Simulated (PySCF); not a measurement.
Gas-phase reaction: AlCl3 + F → AlClF + 2 Cl

Method: PySCF energies plus ideal-gas RRHO corrections (1 bar). 'Table' is the NASA 1993 thermochemical table (part measured, part estimated). After a fit of one offset per element over all species, the range-separated, M06-2X, PBE0/def2-QZVP and CCSD(T)/def2-TZVPP enthalpies, where run, lie to one side of the table for AlClF (+54 kJ/mol): a fault of the table's entry, another state or a shared error of the levels is possible; this was not checked at source. † marks an energy on the PBE0/def2-TZVP geometry and frequencies; other levels use their own. MP2 and CCSD(T) freeze the core. Open shells (unrestricted): F (multiplicity 2), AlClF (multiplicity 2), Cl (multiplicity 2); the rest are closed-shell singlets. Spin-orbit splitting is ignored; it lowers the true energy and changes the entropy of F, Cl. B3LYP is the form with VWN-RPA correlation. For this reaction the table lies outside the span of B3LYP, CCSD(T), M06-2X, MP2, PBE0, r2SCAN, ωB97M-V, ωB97X-V in their largest bases here; which side is off was not settled. MP2 isn't extrapolated to the basis-set limit. CCSD(T) isn't extrapolated to the basis-set limit. The table's entry may be an old estimate for AlCl3, AlClF (not checked at source).

```
level                ΔH°(298 K), kJ
-------------------  --------------
table                         258.3
B3LYP/def2-TZVP†              294.4
BLYP/def2-TZVP†                   ?
CCSD(T)/def2-TZVPP†           318.1
M06-2X/def2-TZVP†             322.9
MP2/def2-TZVPP†                   ?
PBE/def2-SVP                      ?
PBE0/def2-QZVP†               322.2
PBE0/def2-TZVP                326.2
LDA/def2-TZVP†                    ?
```

### Question
Fill in the missing entries.

### Answer

- BLYP/def2-TZVP†, ΔH°(298 K), kJ: 271.1
- MP2/def2-TZVPP†, ΔH°(298 K), kJ: 322.4
- PBE/def2-SVP, ΔH°(298 K), kJ: 316.3
- LDA/def2-TZVP†, ΔH°(298 K), kJ: 336.7
